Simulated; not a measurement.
A user runs the unnamed code on ZnSnP2 (I-42d, 8 atoms in the cell) and asks whether the run is sound. The aim is a self-consistent single point with DFT, LDA (PW92), plane waves, PAW files made with PBE.

Cell that was meant: a = 6.9946 Å, b = 6.9946 Å, c = 6.9946 Å, α = 131.90°, β = 131.90°, γ = 70.39°.

Part of the input:

Input for the unnamed code:
```yaml
    - { symbol: P, position: [0.646380, 0.125000, 0.021380] }
    - { symbol: P, position: [0.875000, 0.896380, 0.521380] }
    - { symbol: P, position: [0.103620, 0.625000, 0.978620] }
total_charge: 1.0
kpoints:
  mp_grid: { grid: [7, 7, 7], shift: [0.5, 0.5, 0.5] }
hamiltonian:
```

Output (repeated stretches shortened):

```
WARN basis.ecutwfc = 420 eV, the default
WARN dft: RAYON_NUM_THREADS=1 ignored (pool sized by the plan → 1); use --threads N
   [... lines left out ...]
PAW frozen core: P, regenerated for the run's functional, and the local potential with it
Initial density: superposition of atomic densities (chi_scale 0.1, normalization cell, long waves kept (reshape's long-wave potential 0.02 eV rms))
Initial wavefunctions: pseudopotential atomic-orbital guess
Eigensolver: davidson
Functional: x = slater, c = lda
SCF iter   1: F=—  HF=-21164.739220 eV  |F-HF|=—  |Δ(HF+E_count)|=         —  Δρ=5.90e-2  dr2=5.16e0  ethr=3.10e-3  ⟨swp⟩=8.7  Hψ=8827  notcnv=0  defer=1
all-band conjugate gradients solve this SCF's bands
preconditioner: auto → Kerker (q_TF=auto, 2.324 Å⁻¹)
SCF iter   2: F=—  HF=-21163.481928 eV  |F-HF|=—  |Δ(HF+E_count)|=    1.26e0  Δρ=1.97e-2  dr2=1.08e0  ethr=3.10e-3  ⟨swp⟩=2.3  Hψ=3170  notcnv=0  defer=130
   [... lines left out ...]
SCF iter   8: F=—  HF=-21163.057988 eV  |F-HF|=—  |Δ(HF+E_count)|=   2.05e-5  Δρ=5.18e-5  dr2=3.93e-6  ethr=7.39e-8  ⟨swp⟩=2.4  Hψ=3121  notcnv=0  defer=127
SCF iter   9: F=—  HF=-21163.057990 eV  |F-HF|=—  |Δ(HF+E_count)|=   2.61e-6  Δρ=2.04e-5  dr2=6.36e-7  ethr=5.53e-9  ⟨swp⟩=2.3  Hψ=2650  notcnv=0  defer=127
SCF iter  10: F=-21163.057990 eV  HF=-21163.057990 eV  |F-HF|=2.49e-9  |Δ(HF+E_count)|=   5.94e-8  Δρ=3.49e-6  dr2=1.76e-8  ethr=1.41e-10  ⟨swp⟩=13.4  Hψ=10694  notcnv=0
SCF 1 converged in 10 iterations: F = -21163.057990 eV  dr2 = 1.76e-8
Free energy (F): -21163.057990 eV
Internal energy: -21163.036194 eV  (E = F + TS)
E sigma→0 (E₀):  -21163.047092 eV
Entropy (-TS):   -0.021796 eV (-2.724 meV/atom)
Fermi energy:    5.940794 eV
--- Forces (eV/Å), atoms counted from 1 ---
  atom   1  Zn     0.00000000     0.00000000    -0.00000000
  atom   2  Zn     0.00000000    -0.00000000     0.00000000
  atom   3  Sn     0.00000000    -0.00000000     0.00000000
  atom   4  Sn     0.00000000     0.00000000    -0.00000000
  atom   5  P     -0.24996747     0.00000000     0.00000000
  atom   6  P     -0.00000000     0.24996747    -0.00000000
  atom   7  P      0.24996747    -0.00000000     0.00000000
  atom   8  P     -0.00000000    -0.24996747     0.00000000
--- Stress (GPa, compression-positive) ---
       -4.013740       0.000000       0.000000
        0.000000      -4.013740      -0.000000
        0.000000      -0.000000      -4.019625
  P = ⅓ Tr σ = -4.0157 GPa (-40.157 kbar)
  The stress holds the Pulay correction. Without it, at fixed plane waves, as pw.x and ABINIT print it: P = -4.0354 GPa
```

Can these results be used? Check the input.

The run is not sound. The fault is an unintended net charge. A charged periodic cell changes the electron count and is neutralised by a uniform background, so energy, forces and pressure belong to another system. To fix it, remove the charge. The run converged in 10 iterations without an error; against the sound input the pressure goes from -4.46 to -4.02 GPa, the largest force goes from 0.109 to 0.250 eV/Å and no clean gap remains on the mesh (levels overlap or are partly filled), against 0.88 eV before.

The sound input it was made from differs as follows (other fixes are possible):
```diff
-total_charge: 1.0
```

With that input, the run converged in 9 iterations: free energy E − TS (on the zero of these files) -21156.8278 eV; gap on the k-point mesh 0.88 eV; pressure -4.46 GPa; largest force (vector length) 0.109 eV/Å (DFT, LDA (PW92), plane waves, PAW files made with PBE).

On the sound input: the starting cell comes from a database of computed structures (which also holds hypothetical and non-ambient phases and stackings), without a prior relaxation at this level. Its lattice was rescaled by a random factor within 2.5 % of one. With a pressure of about -4 GPa the cell is away from its equilibrium volume at this level. The unnamed code's pressure includes its estimate of the finite-basis (Pulay) stress. The shifted mesh does not hold Γ, so a gap read on it misses any band edge there.
